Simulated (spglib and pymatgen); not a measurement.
## NbP2 in C2/m

Space group C2/m (No. 12); a = 8.888 Å, b = 3.304 Å, c = 7.578 Å, α = γ = 90.00°, β = 119.07°

```csv
atom,site,symmetry,x,y,z
Nb,4i,m,0.1599,0.0000,0.2012
P,4i,m,0.4027,0.0000,0.0985
P,4i,m,0.1327,0.0000,0.5264
```

Question: Decompose the zone-centre vibrations into irreducible representations and say which are IR or Raman active.

Answer: Point group 2/m, 6 atoms in the primitive cell, 18 modes. Γ = 6Ag + 3Bg + 3Au + 6Bu. Acoustic: Au + 2Bu. IR active: 2Au + 4Bu. Raman active: 6Ag + 3Bg. Silent: none. (Labels as in phonopy's character tables, standard setting.)

Coordinates from mp-1077116 of the Materials Project (computed, not measured). By spglib and pymatgen, symprec 0.01 Å.
